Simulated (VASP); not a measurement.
# Lattice of KCo2As2, functional by functional, part 2 of 2

Aim: relax KCo2As2 at several levels of theory and compare the cells. The starting structure is a computed structure from the Materials Project. The first relaxation on each setting starts from this cell expanded by 3 % in volume.

VASP 6.6.1.

Results so far: PBEsol 18.65 Å³ an atom; LDA 17.89 Å³ an atom.

## 4. Relaxation with PBE

Level of this step: PBE, spin-polarised from a ferromagnetic start; plane waves and PAW (As, Co, K_sv) (VASP).

PBE, the usual starting point, adds the gradient of the density.

Contents of INCAR:

```
SYSTEM = KCo2As2
PREC = Accurate
ENCUT = 450
EDIFF = 1E-06
NELM = 100
ISMEAR = 1
SIGMA = 0.15
LREAL = .FALSE.
ALGO = Normal
GGA = PE
NBANDS = 30
ISPIN = 2
MAGMOM = 0 0 2 2 0
LASPH = .TRUE.
LMAXMIX = 4
LORBIT = 11
LWAVE = .FALSE.
LCHARG = .FALSE.
KPAR = 8
IBRION = 2
NSW = 50
ISIF = 3
EDIFFG = -0.006
```

Contents of POSCAR:

```
KCo2As2
1.0
   -1.8884848435      1.8884848435      6.8874350788
    1.8884848435     -1.8884848435      6.8874350788
    1.8884848435      1.8884848435     -6.8874350788
As Co K
2 2 1
Direct
    0.6534501400      0.6534501400      0.0000000000
    0.3465498600      0.3465498600      0.0000000000
    0.2500000000      0.7500000000      0.5000000000
    0.7500000000      0.2500000000      0.5000000000
    0.0000000000      0.0000000000      0.0000000000
```

Contents of KPOINTS:

```
Automatic mesh
0
Gamma
12 12 12
0 0 0
```

PAW data sets: As, Co and K_sv (PBE family, release 64).

The run is started by

```bash
$ mpirun -np 8 vasp_std
```

The program printed:

```text
[banner, memory and clock lines left out]
running    8 mpi-ranks, on    1 nodes
[...]
[... a notice as in an earlier step ...]

 LDA part: xc-table for (Slater+PW92), standard interpolation
 POSCAR, INCAR and KPOINTS ok, starting setup
[...]
entering main loop
       N       E                     dE             d eps       ncg     rms          rms(c)
DAV:   1     0.250875272256E+03    0.25088E+03   -0.14292E+04 19560   0.110E+03
DAV:   2    -0.933133646586E+01   -0.26021E+03   -0.24525E+03 20004   0.283E+02
DAV:   3    -0.280129940823E+02   -0.18682E+02   -0.18233E+02 23918   0.868E+01
DAV:   4    -0.286400806429E+02   -0.62709E+00   -0.62390E+00 32630   0.143E+01
[...]
DAV:  15    -0.264753373139E+02   -0.70199E-05   -0.16168E-05 25976   0.281E-02    0.108E-02
DAV:  16    -0.264753394611E+02   -0.21472E-05   -0.29513E-06 23010   0.102E-02    0.416E-03
DAV:  17    -0.264753399269E+02   -0.46586E-06   -0.37547E-07 18294   0.434E-03
   1 F= -.26475340E+02 E0= -.26476582E+02  d E =-.264753E+02  mag=    -0.0003
[... from here on, the cycles between the ionic steps are left out ...]
   2 F= -.26475445E+02 E0= -.26476721E+02  d E =-.104715E-03  mag=    -0.0000
   3 F= -.26475628E+02 E0= -.26476889E+02  d E =-.288237E-03  mag=    -0.0000
   4 F= -.26475628E+02 E0= -.26476890E+02  d E =-.287729E-03  mag=    -0.0000
   5 F= -.26475628E+02 E0= -.26476889E+02  d E =-.288116E-03  mag=     0.0000
   6 F= -.26475640E+02 E0= -.26476918E+02  d E =-.118866E-04  mag=    -0.0000
   7 F= -.26475643E+02 E0= -.26476915E+02  d E =-.147324E-04  mag=    -0.0000
   8 F= -.26475670E+02 E0= -.26476964E+02  d E =-.271972E-04  mag=     0.0000
   9 F= -.26475667E+02 E0= -.26477021E+02  d E =-.242602E-04  mag=     0.0000
  10 F= -.26475684E+02 E0= -.26477010E+02  d E =-.413024E-04  mag=    -0.0000
[...]
reached required accuracy - stopping structural energy minimisation
```

The job ended after 23 min (8 MPI ranks of AMD EPYC 9R45, shared host; peak memory 7.9 GiB; 3.1 h of CPU time).

From OUTCAR (step 4):

```text
  Total        0.0001419      0.0001419      0.0123643      0.0000000     -0.0000000      0.0000000
  in kB        0.0023061      0.0023061      0.2008765      0.0000000     -0.0000000      0.0000000
  external PRESSURE =       0.0684963 kB  Pullay stress =       0.0000000 kB

 POSITION                                       TOTAL-FORCE (eV/Angst)
 -----------------------------------------------------------------------------------
      0.00000      0.00000      9.00313         0.000000      0.000000     -0.003376
      0.00000      0.00000      4.77268        -0.000000     -0.000000      0.003376
      1.89192     -0.00000      3.44395         0.000000      0.000000     -0.000000
     -0.00000      1.89192      3.44395         0.000000      0.000000      0.000000
      0.00000      0.00000     -0.00000         0.000000      0.000000      0.000000
 -----------------------------------------------------------------------------------
    total drift:                               -0.000000      0.000000      0.000000

  FREE ENERGIE OF THE ION-ELECTRON SYSTEM (eV)
  ---------------------------------------------------
  free  energy   TOTEN  =       -26.4756840781 eV

  energy  without entropy=      -26.4796603833  energy(sigma->0) =      -26.47700951

 magnetization (x)
# of ion       s       p       d       tot
------------------------------------------
    1        0.000  -0.000  -0.000  -0.000
    2        0.000  -0.000  -0.000  -0.000
    3       -0.000  -0.000  -0.000  -0.000
    4       -0.000  -0.000  -0.000  -0.000
    5       -0.000   0.000   0.000  -0.000
--------------------------------------------------
tot         -0.000  -0.000  -0.000  -0.000

[... 2 parts as in an earlier step ...]

[... 2 further parts left out ...]
[key lines of the parts left out:]
E-fermi :   4.9684
```

With PBE the relaxed cell holds 19.723 Å³ an atom, +3.38 % against the starting cell, with a = 3.784 Å and c = 13.776 Å. That is +5.75 % from PBEsol.

## 5. Relaxation with PBEsol + D3(BJ)

D3 with Becke-Johnson damping keeps a finite attraction at short range. This run starts from the cell of an earlier relaxation, which isn't shown and was stopped at its time limit.

Edit INCAR of step 4 so:

```diff
@@ -9,3 +9,4 @@
 ALGO = Normal
-GGA = PE
+GGA = PS
+IVDW = 12
 NBANDS = 30
```

Contents of POSCAR:

```
KCo2As2
1.0
   -1.8385124037      1.8385124037      6.5085656895
    1.8385124037     -1.8385124037      6.5085656895
    1.8385124037      1.8385124037     -6.5085656895
As Co K
2 2 1
Direct
    0.6479099317      0.6479099317      0.0000000000
    0.3520900683      0.3520900683      0.0000000000
    0.2500000000      0.7500000000      0.5000000000
    0.7500000000      0.2500000000      0.5000000000
    0.0000000000      0.0000000000      0.0000000000
```

KPOINTS is that of step 4.

The run is started by

```bash
$ mpirun -np 8 vasp_std
```

The program printed:

```text
[banner, memory and clock lines left out]
running    8 mpi-ranks, on    1 nodes
[...]
[... a notice as in an earlier step ...]

 [... a notice as in an earlier step ...]

 LDA part: xc-table for (Slater+PW92), standard interpolation
 POSCAR, INCAR and KPOINTS ok, starting setup
[...]
entering main loop
       N       E                     dE             d eps       ncg     rms          rms(c)
DAV:   1     0.253239753822E+03    0.25324E+03   -0.14403E+04 19560   0.113E+03
DAV:   2    -0.118691816776E+02   -0.26511E+03   -0.24969E+03 19980   0.291E+02
DAV:   3    -0.307935100023E+02   -0.18924E+02   -0.18461E+02 23586   0.885E+01
DAV:   4    -0.314169603544E+02   -0.62345E+00   -0.62007E+00 32710   0.144E+01
[...]
DAV:  14    -0.288375755274E+02    0.90811E-05   -0.52384E-05 30294   0.555E-02    0.310E-02
DAV:  15    -0.288375789535E+02   -0.34261E-05   -0.59452E-06 24984   0.160E-02    0.110E-02
DAV:  16    -0.288375796337E+02   -0.68018E-06   -0.80965E-07 18966   0.676E-03
   1 F= -.30660709E+02 E0= -.30660370E+02  d E =-.306607E+02  mag=     0.0000
[... from here on, the cycles between the ionic steps are left out ...]
   2 F= -.30660794E+02 E0= -.30660457E+02  d E =-.843994E-04  mag=    -0.0000
   3 F= -.30660843E+02 E0= -.30660506E+02  d E =-.134040E-03  mag=     0.0000
   4 F= -.30660932E+02 E0= -.30660585E+02  d E =-.883409E-04  mag=    -0.0000
[...]
hard stop encountered!  aborting job ...
[...]
|     The electronic self-consistency was not achieved in the given           |
[...]
soft stop encountered!  aborting job ...
   5 F= -.30663575E+02 E0= -.30663263E+02  d E =-.936131E-03  mag=    -0.0000
 deleting file STOPCAR
```

Wall time 7.7 min (8 MPI ranks); peak memory 6.6 GiB.

The run was stopped at its time limit, after 5 ionic steps.

## 6. The runs compared

| level | ended | volume (Å³/atom) | against the starting cell (%) | a (Å) | c (Å) | pressure left (GPa) | core minutes |
| --- | --- | --- | --- | --- | --- | --- | --- |
| PBEsol | converged | 18.651 | -2.24 | 3.7174 | 13.4969 | 0.05 | 322.0 |
| LDA | converged | 17.895 | -6.2 | 3.6779 | 13.2288 | -0.01 | 344.0 |
| PBE | converged | 19.723 | 3.38 | 3.7838 | 13.7758 | 0.01 | 186.0 |
| PBEsol + D3(BJ) | cut off by time | - | - | - | - | - | 264.0 |

Core minutes are wall time times ranks, summed over the relaxations behind a row (those for a bulk modulus apart), on shared hosts.

## 7. Summary of results

```json
{
 "volume, PBEsol": "18.65 Å³/atom",
 "volume, LDA": "17.89 Å³/atom",
 "volume, PBE": "19.72 Å³/atom"
}
```

Across 3 levels the volume of KCo2As2 spans 10.2 %, from 17.89 Å³ an atom (LDA) to 19.72 Å³ (PBE). All runs keep the symmetry of the start, so they can't find a distortion of lower symmetry. No result to use came from PBEsol + D3(BJ).

[Lines on the potential files, build, host, timing and source positions are cut from VASP's logs without a mark.]

[Logs are printed without paths, hosts, clocks, repeated set-up lines and the standing remarks that a program may print on its own settings, such as how far it seeks lower states.]

[Hosts, paths, dates, database ids (printed as entryN), source tags and the programs' standing remarks are cut or masked in the printed files.]
